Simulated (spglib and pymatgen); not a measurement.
A powder of Rb2LiYBr6 is cubic.

Simulated powder pattern, Cu Kα, λ = 1.54184 Å (kinematic, ideal powder, no thermal factors, no anomalous dispersion; the 18 strongest lines at most, above 1 %, up to 2θ = 90°):

```csv
2θ (°),I/Imax (%)
13.82,10
15.97,6.9
22.66,8.2
26.63,7.7
27.84,100
32.26,90
35.24,4.4
36.19,3.3
39.78,3.9
42.31,2.5
46.26,64
48.52,2.5
54.86,43
57.52,22
67.50,10
74.52,17
76.80,28
85.76,22
```

What lattice and cell parameters give these lines?

With 1/d² = (h² + k² + l²)/a², the values of sin²θ stand in the ratios 3 : 4 : 8 : 11 : 12 : 16 : 19 : 20 : 24 : 27 : 32 : 35 : 44 : 48 : 64 : 76 : 80 : 96. Centring F, a = b = c = 11.101 Å, α = β = γ = 90.00°. Lines: 13.82° (111), 15.97° (200), 22.66° (220), 26.63° (311), 27.84° (222), 32.26° (400), 35.24° (331), 36.19° (420), 39.78° (422), 42.31° (511)+(333), 46.26° (440), 48.52° (531), 54.86° (622), 57.52° (444), 67.50° (800), 74.52° (662), 76.80° (840), 85.76° (844). The structure behind the pattern has space group Fm-3m (No. 225); the lines alone need not fix it.

Coordinates from mp-1110706 of the Materials Project (computed, not measured). (spglib and pymatgen; tolerance 0.01 Å.)
